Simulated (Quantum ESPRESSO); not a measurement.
A self-consistent single point of YN (P1, 2 atoms in the cell) with Quantum ESPRESSO.

Method: PBE, SSSP 1.1.2 efficiency (PBE) pseudopotentials (plane waves; Quantum ESPRESSO 7.5).

```
CELL_PARAMETERS angstrom
      0.00000     2.44000     2.44000
      2.44000     0.00000     2.44000
      2.44000     2.44000     0.00000
ATOMIC_POSITIONS crystal
  Y  0.98261 0.00227 0.01070
  N  0.51739 0.49773 0.48930
```

Reference input (self-consistent single point, DFT, PBE, plane waves, SSSP 1.1.2 efficiency (PBE) pseudopotentials): ecutwfc = 45 Ry; ecutrho = 360 Ry; occupations = smearing; smearing = fermi-dirac; degauss = 0.0036749 Ry; potentials = {Y: Y_pbe_v1.uspp.F.UPF, N: N.pbe-n-radius_5.UPF}; K_POINTS = automatic 7 7 7 0 0 0; conv_thr = 1e-09 Ry; mixing_beta = 0.7. This run's input differs from it in these lines:

```diff
@@ -33,3 +33,3 @@
 K_POINTS automatic
-7 7 7  0 0 0
+8 8 8  0 0 0
```

Output (repeated stretches shortened):

```
     Self-consistent Calculation

     iteration #  1     ecut=    45.00 Ry     beta= 0.70

     negative rho (up, down):  4.376E-02 0.000E+00

     total energy              =    -107.53877652 Ry
     estimated scf accuracy    <       0.75863262 Ry

     iteration #  2     ecut=    45.00 Ry     beta= 0.70

     negative rho (up, down):  4.318E-02 0.000E+00

     total energy              =    -107.53890164 Ry
     estimated scf accuracy    <       2.35995541 Ry

     iteration #  3     ecut=    45.00 Ry     beta= 0.70

     negative rho (up, down):  4.347E-02 0.000E+00

     total energy              =    -107.93844783 Ry
     estimated scf accuracy    <       0.00810662 Ry

   [... 6 blocks of this kind left out ...]

     iteration # 10     ecut=    45.00 Ry     beta= 0.70

     negative rho (up, down):  4.418E-02 0.000E+00

     total energy              =    -107.94087066 Ry
     estimated scf accuracy    <          4.4E-09 Ry

     iteration # 11     ecut=    45.00 Ry     beta= 0.70

     negative rho (up, down):  4.419E-02 0.000E+00
     End of self-consistent calculation

     Number of k-points >= 100: set verbosity='high' to print the bands.

     the Fermi energy is    12.4536 ev

!    total energy              =    -107.94087066 Ry
     estimated scf accuracy    <          1.5E-10 Ry
     smearing contrib. (-TS)   =      -0.00000290 Ry
     internal energy E=F+TS    =    -107.94086776 Ry

     convergence has been achieved in  11 iterations

     negative rho (up, down):  4.419E-02 0.000E+00

     Forces acting on atoms (cartesian axes, Ry/au):

     atom    1 type  1   force =    -0.00453432    0.00206675    0.00560254
     atom    2 type  2   force =     0.00453432   -0.00206675   -0.00560254

     Total force =     0.010604     Total SCF correction =     0.000003

     negative rho (up, down):  4.419E-02 0.000E+00
          total   stress  (Ry/bohr**3)                   (kbar)     P=       27.13
   0.00019201   0.00000443   0.00000927           28.25        0.65        1.36
   0.00000443   0.00014855  -0.00000501            0.65       21.85       -0.74
   0.00000927  -0.00000501   0.00021272            1.36       -0.74       31.29

   JOB DONE.
```

The run converged in 11 iterations. Against the reference run the free energy is nearly the same (within 1 meV/atom), the pressure moves little (2.73 to 2.71 GPa), the largest force goes from 0.181 to 0.193 eV/Å and the gap on the mesh goes from 0.542 to 0.474 eV.

The starting cell has typed, rounded lattice constants, without a prior relaxation at this level. Its atoms were displaced at random from the sites of space group no. 225.

Cost on one core of a shared machine: roughly 60 s.
